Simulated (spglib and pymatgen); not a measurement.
K₃Na(SO₄)₂ in P-3m1

Space group P-3m1 (No. 164); a = 5.765 Å, b = 5.765 Å, c = 7.412 Å, α = 90.00°, β = 90.00°, γ = 120.00°

| atom | site | symmetry | x | y | z |
|---|---|---|---|---|---|
| K | 2d | 3m. | 0.3333 | 0.6667 | 0.1763 |
| K | 1b | -3m. | 0.0000 | 0.0000 | 0.5000 |
| Na | 1a | -3m. | 0.0000 | 0.0000 | 0.0000 |
| S | 2d | 3m. | 0.6667 | 0.3333 | 0.2683 |
| O | 6i | .m. | 0.3848 | 0.1924 | 0.1972 |
| O | 2d | 3m. | 0.6667 | 0.3333 | 0.4670 |

Generate every atomic position in the conventional cell.

14 atoms, in fractional coordinates:

```csv
atom,x,y,z
K,0.3333,0.6667,0.1763
K,0.6667,0.3333,0.8237
K,0.0000,0.0000,0.5000
Na,0.0000,0.0000,0.0000
S,0.3333,0.6667,0.7317
S,0.6667,0.3333,0.2683
O,0.1924,0.3848,0.8028
O,0.1924,0.8076,0.8028
O,0.3848,0.1924,0.1972
O,0.6152,0.8076,0.8028
O,0.8076,0.1924,0.1972
O,0.8076,0.6152,0.1972
O,0.3333,0.6667,0.5330
O,0.6667,0.3333,0.4670
```

Coordinates from mp-22457 of the Materials Project (computed, not measured). By spglib and pymatgen, symprec 0.01 Å.
